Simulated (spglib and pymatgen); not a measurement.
Space group Pm-3m (No. 221); a = b = c = 3.8271 Å, α = β = γ = 90.00°

| atom | site | symmetry | x | y | z |
|---|---|---|---|---|---|
| In | 1a | m-3m | 0.0000 | 0.0000 | 0.0000 |
| Co | 3c | 4/mm.m | 0.0000 | 0.5000 | 0.5000 |
| N | 1b | m-3m | 0.5000 | 0.5000 | 0.5000 |

What layers does a cut along (111) meet, and what is the surface unit cell?

Surface mesh 5.412 Å × 5.412 Å, angle 120.0°, area 25.37 Å². The stacking repeats (up to a lateral shift) every 2.210 Å. Layers (atoms within 0.1 Å grouped), per mesh:

| layer | height (Å) | atoms | gap to next (Å) |
|---|---|---|---|
| 1 | 0.00 | N | 1.10 |
| 2 | 1.10 | In Co3 | 1.10 |

The structure is the DFT-relaxed one (GGA, GGA+U or r2SCAN) of Materials Project entry mp-1068786. Worked out with spglib and pymatgen to 0.01 Å.
